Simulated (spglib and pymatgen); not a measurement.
CsK2: hexagonal, a = 9.1124 Å, b = 9.1124 Å, c = 15.4540 Å, α = 90.00°, β = 90.00°, γ = 120.00°.

Task: Give the spacings of the planes (233) and (310) and the angle between them.

Result: d(233) = 1.708 Å, d(310) = 2.189 Å, angle between normals 29.5°; both lie in the zone [-3 9 -7].

Task: Give the spacings of the planes (3 -2 2) and (113) and the angle between them.

Result: d(3 -2 2) = 2.783 Å, d(113) = 3.413 Å, angle between normals 62.1°; both lie in the zone [-8 -7 5].

Task: Give the spacings of the planes (-2 1 1) and (2 0 -1) and the angle between them.

Result: d(-2 1 1) = 4.370 Å, d(2 0 -1) = 3.823 Å, angle between normals 151.0°; both lie in the zone [-1 0 -2].

Structure: Materials Project mp-30577, relaxed with DFT. Analysis: spglib and pymatgen, 0.01 Å.
